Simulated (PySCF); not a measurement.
Gas-phase reaction: SiF3OH + 6 O + 2 H3SiOH ⇌ 3 SiF(OH)3

Computed with PySCF (xtb for GFN2) and rigid-rotor harmonic-oscillator thermochemistry at 1 bar. † marks an energy on the PBE0/def2-TZVP geometry and frequencies; other levels use their own. MP2 and CCSD(T) freeze the core. Open shells (unrestricted): O (multiplicity 3, electronic degeneracy 9); the rest are closed-shell singlets. GFN2 has no spin-polarisation term. Spin-orbit splitting is ignored; it lowers the true energy and changes the entropy of O. No R ln 2 is added for the mirror-image form of SiF(OH)3. SiF3OH, H3SiOH, SiF(OH)3: computed as isolated molecules; such fragments, hydroxides, amides, oligomers or adducts are transient or little studied in the gas. MP2 isn't extrapolated to the basis-set limit; its ΔH°(298 K) is -3403.3 kJ in def2-SVP and -3710.0 kJ in def2-TZVPP. CCSD(T) isn't extrapolated to the basis-set limit; its ΔH°(298 K) is -3177.5 kJ in def2-SVP and -3466.9 kJ in def2-TZVPP. The harmonic model lacks anharmonicity and excited electronic states, which grow with temperature; levels with a mode under 35 cm⁻¹ are left out. Internal rotation in SiF3OH, H3SiOH, SiF(OH)3 is treated as a harmonic vibration of one conformer, which makes the entropy rough. Warning, point group unlike the PBE0 one: SiF(OH)3 (PBE/def2-SVP).

```
level              ΔE electronic, kJ  ΔH°(298 K), kJ  ΔS°(298 K), J/K  ΔG°(1400 K), kJ
-----------------  -----------------  --------------  ---------------  ---------------
CCSD(T)/def2-SVP†              -3259           -3177             -820            -2033
GFN2-xTB                       -5488           -5409             -834            -4238
HF/def2-TZVP†                  -2340           -2258             -820            -1113
M06-2X/def2-TZVP†              -3711           -3629             -820            -2484
MP2/def2-TZVPP†                -3792           -3710             -820            -2565
PBE/def2-SVP                   -3670           -3592             -773            -2514
PBE0/def2-TZVP                 -3577           -3496             -820            -2351
r2SCAN/def2-TZVP†              -3650           -3568             -820            -2423
LDA/def2-TZVP†                 -4389           -4307             -820            -3162
```
ΔH° is lowest at GFN2-xTB and highest at HF/def2-TZVP†. No reference value is set beside these.
